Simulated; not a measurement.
Gas-phase reaction (SMILES): C[Si](N)(N)N → [CH2][Si](N)(N)N + H atom; the C-H bond at the site shown breaks (other sites are not compared here).

Geometries: B3LYP-D3(BJ)/def2-TZVP minima from the program, one conformer each, not searched for the lowest. Cores are frozen in the correlated levels unless marked. Open shells are spin-unrestricted. Spin-orbit coupling is left out. No relativistic terms. Basis-set limits of correlation are two-point, X^-3; Hartree-Fock from the larger set. [CCSD(T)-MP2]/basis is that difference in the basis named. Thermal terms are rigid-rotor harmonic-oscillator values from B3LYP-D3(BJ) frequencies at 298.15 K and 1 atm. 1 Eh = 627.5095 kcal/mol. Atoms have translation alone.

```csv
species,"E, RI-MP2/CBS(cc-pV(T+d)Z,cc-pV(Q+d)Z)+[CCSD(T)-MP2]/cc-pV(T+d)Z (Eh)","E, PBE/def2-TZVPD (Eh)",H - E (Eh)
C[Si](N)(N)N,-496.77836,-497.07530,0.12547
[CH2][Si](N)(N)N,-496.10604,-496.40992,0.11222
H atom,-0.49995,-0.49962,0.00236
```

Question: Work out ΔE and ΔH at 298.15 K at the first level, then ΔH at the second.

Answer: 
1. ΔE = [(-496.10604) + (-0.49995)] - [(-496.77836)] = 0.17237 Eh = 108.2 kcal/mol at RI-MP2/CBS(cc-pV(T+d)Z,cc-pV(Q+d)Z)+[CCSD(T)-MP2]/cc-pV(T+d)Z.
2. The terms H - E add up to -0.01089 Eh, so ΔH = (0.17237 + (-0.01089))×627.5095 = 101.3 kcal/mol.
3. At PBE/def2-TZVPD the same steps give ΔE = 104.0 and ΔH = 97.2 kcal/mol, a shift of -4.1 from the first level.
4. These values are not checked against measurement here, since the tables used lack a sound gas-phase enthalpy of formation for at least one species.
